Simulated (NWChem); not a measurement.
Molecule: C₃H₆OSi; SMILES C1=C[SiH2]CO1

```xyz
11

C      0.7915     1.2111     0.0000
C      1.3464    -0.0176     0.0000
Si    -0.0334    -1.2451     0.0000
C     -1.3016     0.1988     0.0000
O     -0.5333     1.4113     0.0000
H      1.3392     2.1601     0.0000
H      2.4300    -0.1343     0.0000
H     -0.1469    -2.1268     1.2043
H     -0.1469    -2.1268    -1.2043
H     -1.9532     0.2127     0.8882
H     -1.9532     0.2127    -0.8882
```
Atoms are numbered in this order, from 1.

Program: NWChem. STO-3G and 3-21G are far too small for this property and stand as cheap habits. Structure relaxed at the PBE0/def2-SVP level. GIAO values for the isolated, static molecule; σ is the absolute isotropic shielding, δ = σ(reference) − σ with the isolated reference molecule computed at the same levels (13C: tetramethylsilane, 1H: tetramethylsilane, 17O: water, 29Si: tetramethylsilane).

```tsv
level	δ C2 (ppm)	δ Si3 (ppm)	δ C4 (ppm)	δ O5 (ppm)	δ H6 (ppm)	δ H7 (ppm)	δ H8 (ppm)
PBE0/pcSseg-1	86.9	-34.7	56.0	154.7	6.94	4.69	4.75
Hartree-Fock/STO-3G	91.6	-21.1	46.2	42.9	6.56	4.68	1.98
KT2/pcSseg-1	___	___	___	___	___	___	___
```

Task: Some entries are withheld; supply them.

Result: 
- KT2/pcSseg-1, δ C2 (ppm): 78.8
- KT2/pcSseg-1, δ Si3 (ppm): -39.4
- KT2/pcSseg-1, δ C4 (ppm): 56.4
- KT2/pcSseg-1, δ O5 (ppm): 163.4
- KT2/pcSseg-1, δ H6 (ppm): 6.86
- KT2/pcSseg-1, δ H7 (ppm): 4.50
- KT2/pcSseg-1, δ H8 (ppm): 4.82
